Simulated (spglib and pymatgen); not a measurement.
LiAu3 has the cubic space group Pm-3m (No. 221), the Cu3Au type structure, Pearson symbol cP4. Lattice parameters: a = 4.0283 Å, b = 4.0283 Å, c = 4.0283 Å, α = 90.00°, β = 90.00°, γ = 90.00°. Li on 1a sees 12 Au at 2.848 Å (cuboctahedral). Au on 3c is coordinated by 8 Au at 2.848 Å and 4 Li at 2.848 Å (cuboctahedral). (Neighbours: up to the widest gap in distance over summed covalent radii, below 1.35, at either atom.)

### Question
List the strongest reflections for Fe Kα radiation (λ = 1.93735 Å).

### Answer
Simulated powder pattern, Fe Kα, λ = 1.93735 Å (kinematic, ideal powder, no thermal factors, no anomalous dispersion; the 30 strongest lines at most, above 1 %, up to 2θ = 90°):

```
2θ (°)  d (Å)  I/Imax (%)    hkl
------  -----  ----------  -----
27.83   4.028          34  (100)
39.76   2.848          28  (110)
49.23   2.326         100  (111)
57.49   2.014          49  (200)
65.05   1.802          14  (210)
72.17   1.645          11  (211)
85.71   1.424          35  (220)
```

Coordinates from mp-11248 of the Materials Project (computed, not measured). Analysis: spglib and pymatgen, 0.01 Å.
